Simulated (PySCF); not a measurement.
Gas-phase reaction: 2 CCl + 2 H2 + C2H2 (acetylene) ⇌ 2 C2H3Cl

Energies from PySCF (xtb for GFN2), thermal terms from the rigid-rotor harmonic-oscillator model, ideal gas at 1 bar. † marks an energy on the PBE0/def2-TZVP geometry and frequencies; other levels use their own. 6-31G* has spherical d functions here. Open shells (unrestricted): CCl (multiplicity 2, electronic degeneracy 4); the rest are closed-shell singlets. GFN2 has no spin-polarisation term. Spin-orbit splitting is ignored; it lowers the true energy and changes the entropy of CCl. The harmonic model lacks anharmonicity and excited electronic states, which grow with temperature; levels with a mode under 35 cm⁻¹ are left out.

ΔH° and ΔS° at 298 K: BLYP/def2-TZVP† -978 kJ, -384 J/K; GFN2-xTB -1187 kJ, -383 J/K; HF/6-31G* -935 kJ, -385 J/K.

**Question.** With the heat capacities included, give log10 K (1 bar) at 500, 600, 800, 1400, 1600 K from BLYP/def2-TZVP†, GFN2-xTB, HF/6-31G*.

**Answer.** 
```csv
T (K),BLYP/def2-TZVP†,GFN2-xTB,HF/6-31G*
500,81.8,103.7,77.3
600,64.6,82.8,60.8
800,43.0,56.7,40.1
1400,15.2,23.2,13.4
1600,10.6,17.6,9.0
```
